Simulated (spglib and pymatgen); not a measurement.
# ZrCl3: a form to analyse

This cell was written in a non-standard basis with a shifted origin.

```
ZrCl3
1.0
    9.38920    -5.42086     0.00000
   -3.12973     5.42086     0.00000
    3.12973    -5.42086     6.61822
Cl Zr
6 2
Direct
  0.73235   0.84654   0.46823
  0.39488   0.71476   0.01139
  0.39488   0.84654   0.46823
  0.73235   0.72717   0.01139
  0.05741   0.83413   0.46823
  0.05741   0.71476   0.01139
  0.06155   0.28065   0.23981
  0.72821   0.28065   0.23981
```

Problem. Determine the space group and list the independent atoms.

Solution. Trigonal, point group -3m, Pearson symbol hP8; the primitive cell holds 8 atoms. Sites, in one of the equivalent choices of origin:

Space group P-31m (No. 162); a = b = 6.2595 Å, c = 6.6182 Å, α = β = 90.00°, γ = 120.00°

| atom | site | symmetry | x | y | z |
|---|---|---|---|---|---|
| Zr | 2c | 3.2 | 0.3333 | 0.6667 | 0.0000 |
| Cl | 6k | ..m | 0.3375 | 0.3375 | 0.7716 |

Coordinates from mp-569391 of the Materials Project (computed, not measured). Analysis: spglib and pymatgen, 0.01 Å.
